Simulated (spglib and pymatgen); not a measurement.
Space group P2₁3 (No. 198); a = b = c = 5.3233 Å, α = β = γ = 90.00°

| atom | site | symmetry | x | y | z |
|---|---|---|---|---|---|
| Hg | 4a | .3. | 0.1564 | 0.1564 | 0.1564 |
| Pd | 4a | .3. | 0.8474 | 0.8474 | 0.8474 |

The cell is strained by -3 % along [111]; perpendicular directions and fractional coordinates are kept.

### Question
Give the symmetry of the changed crystal and its independent sites.

### Answer
Trigonal, point group 3 (order 3, from 12), Pearson symbol hR8. Sites in one of the equivalent settings:

Space group R3, hexagonal axes (No. 146); a = b = 7.528 Å, c = 8.944 Å, α = β = 90.00°, γ = 120.00°

| atom | site | symmetry | x | y | z |
|---|---|---|---|---|---|
| Hg | 9b | 1 | 0.0624 | 0.6247 | 0.2812 |
| Hg | 3a | 3. | 0.0000 | 0.0000 | 0.1564 |
| Pd | 9b | 1 | 0.1017 | 0.3983 | 0.0509 |
| Pd | 3a | 3. | 0.0000 | 0.0000 | 0.8475 |

Structure: Materials Project mp-8675, relaxed with DFT. Analysis: spglib and pymatgen, 0.01 Å.
